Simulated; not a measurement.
Isomers of C3H3NO: 1 is c1cocn1, 2 is c1oncc1; one conformer of each (the lowest of an xTB search), B3LYP-D3(BJ)/def2-TZVP minima.
Isomer 1 (charge 0, multiplicity 1):
```xyz
8

C     -0.9071    -0.4162     0.2399
C     -0.5827     0.7936    -0.2638
O      0.7790     0.8410    -0.3965
C      1.2016    -0.3688     0.0447
N      0.2559    -1.1526     0.4326
H     -1.8785    -0.8137     0.4778
H     -1.1310     1.6678    -0.5623
H      2.2627    -0.5511     0.0276
```
Isomer 2 (charge 0, multiplicity 1):
```xyz
8

C      0.00877     0.73248    -0.26736
C      1.08358    -0.14374     0.04012
N      0.66818    -1.30444     0.46834
O     -0.72487    -1.22584     0.45551
C     -1.08624    -0.01183     0.01667
H      0.05098     1.74145    -0.63597
H      2.14474     0.03556    -0.03737
H     -2.14515     0.17636    -0.03995
```

No zero-point or thermal terms.

Run with Gaussian orbitals.

Q: One of these levels gives 22.24 kcal/mol for the electronic energy of isomer 2 less that of isomer 1. Which one is it?
A) SVWN5/def2-TZVPP
B) PBE/def2-TZVPP
C) HF/cc-pVTZ

A: A, SVWN5/def2-TZVPP. The others give 28.50 (HF/cc-pVTZ), 20.50 (PBE/def2-TZVPP)
